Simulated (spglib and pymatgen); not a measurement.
Simulated powder pattern, Fe Kα, λ = 1.93735 Å (kinematic, ideal powder, no thermal factors, no anomalous dispersion; the 14 strongest lines at most, above 1 %, up to 2θ = 90°):

```csv
2θ (°),I/Imax (%)
41.13,10
41.19,34
43.81,100
46.25,41
53.20,7.3
59.77,15
61.60,7.8
61.65,3.6
63.59,5.2
69.42,12
71.30,7.3
78.76,18
84.12,4.0
85.76,11
```

Task: Which structure gives this pattern?
A. NdSbPd, P6₃/mmc (No. 194), a = b = 4.5852 Å, c = 8.0518 Å, α = β = 90.00°, γ = 120.00°
B. Nd2CdPd2, P4/mbm (No. 127), a = b = 7.8000 Å, c = 3.8882 Å, α = β = γ = 90.00°
C. CdPdF6, R-3, hexagonal axes (No. 148), a = b = 5.0568 Å, c = 14.5053 Å, α = β = 90.00°, γ = 120.00°
D. Nd2Ge3Pd, Pmm2 (No. 25), a = 4.1690 Å, b = 4.3795 Å, c = 7.2738 Å, α = β = γ = 90.00°

Result: B, Nd2CdPd2, P4/mbm (No. 127), a = b = 7.8000 Å, c = 3.8882 Å, α = β = γ = 90.00°

Other candidates: NdSbPd, DFT-relaxed, Materials Project mp-1018815; Nd2Ge3Pd, DFT-relaxed, Materials Project mp-1220340; CdPdF6, DFT-relaxed, Materials Project mp-13984.

Coordinates from mp-1205689 of the Materials Project (computed, not measured). By spglib and pymatgen, symprec 0.01 Å.
